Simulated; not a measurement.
Consider interstitial Li in cubic BaZrO3, charge state +1. These are PBE, PAW (plane waves to 420 eV) values and carry that method's errors.

Settings of the input:

Input for a build of the program from before 0.2:
```yaml
basis:
  ecutwfc: 420
  ecutrho_ratio: 4
  xc_grid: 2
kpoints:
  mp_grid: { grid: [1, 1, 1] }
hamiltonian:
  xc: pbe
  dispersion: none
  pseudopotentials: { kind: paw }
total_charge: 1
scf:
  occupations: { method: fermi_dirac, width: 0.01 }
  n_bands: 261
  lower_state_search: "off"
neb:
  images: 5
  f_tol: 0.05
  max_iterations: 50
  parallel_images: "off"
  order_check: false
```

End of the output, shortened:

```
SCF 237 converged in 6 iterations: F = -142348.572509 eV  dr2 = 9.72e-8
SCF 238 converged in 7 iterations: F = -142348.820588 eV  dr2 = 2.37e-8
NEB iter  48: max|band force component| = 1.859e-1 eV/Å  barrier→ = 0.7701 eV  barrier← = 0.7701 eV  CI = image 3  Δτ_max = 0.0075 Å  (34 SCF iters)
SCF 239 converged in 7 iterations: F = -142348.758383 eV  dr2 = 2.61e-8
SCF 240 converged in 7 iterations: F = -142348.276130 eV  dr2 = 2.58e-8
SCF 241 converged in 6 iterations: F = -142348.111845 eV  dr2 = 2.13e-8
SCF 242 converged in 6 iterations: F = -142348.573357 eV  dr2 = 1.77e-8
SCF 243 converged in 7 iterations: F = -142348.824003 eV  dr2 = 2.65e-8
NEB iter  49: max|band force component| = 1.298e-1 eV/Å  barrier→ = 0.7696 eV  barrier← = 0.7696 eV  CI = image 3  Δτ_max = 0.0151 Å  (33 SCF iters)
SCF 244 converged in 7 iterations: F = -142348.760474 eV  dr2 = 4.09e-8
SCF 245 converged in 7 iterations: F = -142348.279269 eV  dr2 = 4.08e-8
SCF 246 converged in 7 iterations: F = -142348.112267 eV  dr2 = 7.87e-9
SCF 247 converged in 7 iterations: F = -142348.575228 eV  dr2 = 2.92e-8
SCF 248 converged in 7 iterations: F = -142348.829113 eV  dr2 = 2.46e-8
NEB iter  50: max|band force component| = 1.452e-1 eV/Å  barrier→ = 0.7692 eV  barrier← = 0.7692 eV  CI = image 3  Δτ_max = 0.0151 Å  (35 SCF iters)
Free energy (F): -142348.829113 eV
Harris-Foulkes:  -142348.829113 eV  (|F-HF|=1.37e-8)
Internal energy: -142348.829113 eV  (E = F + TS)
E sigma→0 (E₀):  -142348.829113 eV
Fermi energy:    11.249792 eV
  max |Σ_I F_I| component: 2.72e-5 eV/Å
  band table: 261 bands, the self-consistency loop's own, not solved further and not probed for missing levels
```

**Question.** The run ended here. Did the program accept it as a result?

**Answer.** No. It said: NEB band did not converge after 50 iterations: max|band force component| = 1.45e-1 eV/Å (threshold 5.0e-2), which iteration 14 met ahead of a move of the climbing image (`neb.f_tol`); raise `neb.max_iterations` in a new run, which can start from the last band evaluated (`neb.initial_path`, with `crystal.atoms` and `neb.final_atoms` set to its first and last images), add images, or start from endpoints closer to local minima.
